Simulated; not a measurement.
# Quick settings and what they miss: CdAg₃ (P1, 8 atoms in the cell)

Self-consistent single point.

```
CELL_PARAMETERS angstrom
      5.84411     0.00000     0.00000
     -2.92205     5.06115     0.00000
      0.00000     0.00000     4.86802
ATOMIC_POSITIONS crystal
  Cd 0.33015 0.66741 0.75358
  Cd 0.66288 0.33301 0.24534
  Ag 0.16474 0.32968 0.24976
  Ag 0.83892 0.67197 0.75433
  Ag 0.83497 0.16956 0.75462
  Ag 0.17073 0.83641 0.24680
  Ag 0.67331 0.83789 0.24482
  Ag 0.32429 0.15407 0.75075
```

Level of theory: PBEsol, PAW files made with PBE (plane waves).

Base settings: basis.ecutwfc = 420 eV; kpoints.mp_grid.grid = 4 4 5; kpoints.mp_grid.shift = 0.5 0.5 0.5; hamiltonian.xc = pbesol; hamiltonian.pseudopotentials = {kind: paw} (the program's default PAW files); scf.occupations.method = cold; scf.occupations.width = 0.1 eV.

Tight run (finer mesh or higher cutoff; not a proven limit): basis.ecutwfc: 420 eV → 590 eV; kpoints.mp_grid.grid: 4 4 5 → 6 6 7; scf.convergence.dr2_threshold: default (1e-07 eV) → 1e-09 eV. It gave Fermi level (on the code's own zero) 16.53 eV; pressure -3.68 GPa; largest force (vector length) 0.337 eV/Å.

Quick runs, as changes from the base:
- A: the base itself
- B: basis.ecutwfc: 420 eV → 210 eV; kpoints.mp_grid.grid: 4 4 5 → 4 4 4
- C: kpoints.mp_grid.grid: 4 4 5 → 4 4 4; scf.occupations.method: cold → fermi_dirac; scf.occupations.width: 0.1 eV → 0.5 eV
- D: basis.ecutwfc: 420 eV → 335 eV; kpoints.mp_grid.grid: 4 4 5 → 2 2 2; hamiltonian.xc: pbesol → lda [LDA (PW92)]
- E: basis.ecutwfc: 420 eV → 250 eV; kpoints.mp_grid.grid: 4 4 5 → 6 6 6; hamiltonian.xc: pbesol → lda; scf.occupations.width: 0.1 eV → 0.272 eV [LDA (PW92)]

Energies are extrapolated to zero smearing width, which holds to low order in the width alone.

Dashes: time of B, D, under 30 s; energy of D, E, another energy zero.

† marks runs with another functional, U, potentials or spin treatment: their distance from the tight run is not a convergence error alone.

The count of work is k-points × plane waves × bands × iterations; it is no time. Core times come from one kind of shared machine and are given to one figure; runs under 30 s give none.

Pressures in the table are the program's without its Pulay estimate, at a fixed set of plane waves; the tight run's value above holds the estimate.

The starting cell comes from a database of computed structures (which also holds hypothetical and non-ambient phases and stackings), without a prior relaxation at this level. Its atoms were displaced at random from the sites of space group no. 194. In the base run, with a pressure of about -4 GPa the cell is away from its equilibrium volume at this level.

| run | energy less tight (meV/atom) | pressure less tight (GPa) | largest miss in a force vector (eV/Å) | count of work / tight | core time / tight (rough) |
|---|---|---|---|---|---|
| A | 7.5 | 0.12 | 0.016 | 0.14 | 0.2 |
| B | 5552.5 | -265.29 | 0.467 | 0.040 | – |
| C | 7.5 | 0.76 | 0.015 | 0.13 | 0.2 |
| D† | – | -4.65 | 0.392 | 0.010 | – |
| E† | – | -70.11 | 0.072 | 0.18 | 0.2 |

Among the runs at the tight run's level, the energy misses run from 7.5 to 5552.5 meV/atom.

Left out of this page: 1 run of the series outside the window shown, repeating another row's setting, or not comparable.

Keys are those of the program.
